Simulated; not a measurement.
## Functionals side by side, with their cost (level): CaMg₂ (P1, 12 atoms in the cell)

Cell: a = 6.2613 Å, b = 6.2613 Å, c = 10.1573 Å, α = 90.00°, β = 90.00°, γ = 120.00°.

Program: an electronic-structure code, default PAW files made with PBE; each row names its functional.

Base settings: kpoints.mp_grid.grid = 4 4 3; hamiltonian.xc = lda; hamiltonian.pseudopotentials = {kind: paw} (the program's default PAW files); scf.occupations.method = cold; scf.occupations.width = 0.01 Ry.

Differences are taken from r2SCAN, a reference of convenience: it is no measurement, and no ranking of the functionals follows.

Core times come from one kind of shared machine and are given to one figure; runs under 30 s give none.

The starting cell comes from a database of published, mostly measured structures (it also holds non-ambient and calculated ones), without a prior relaxation at this level. Its atoms were displaced at random from the sites of space group no. 194. The program's pressure includes its estimate of the finite-basis (Pulay) stress.

```
level       pressure less reference (GPa)  largest difference in the force on any atom (eV/Å)  core time / reference (rough)
----------  -----------------------------  --------------------------------------------------  -----------------------------
LDA (PW92)                          -1.97                                               0.105                            0.6
PBEsol                              -0.66                                               0.061                            0.7
BLYP                                 0.49                                               0.124                            0.5
r2SCAN                               0.00                                               0.000                              1
```

Left out of this page: 2 runs of the series held back from this collection.

Keys are those of the program.
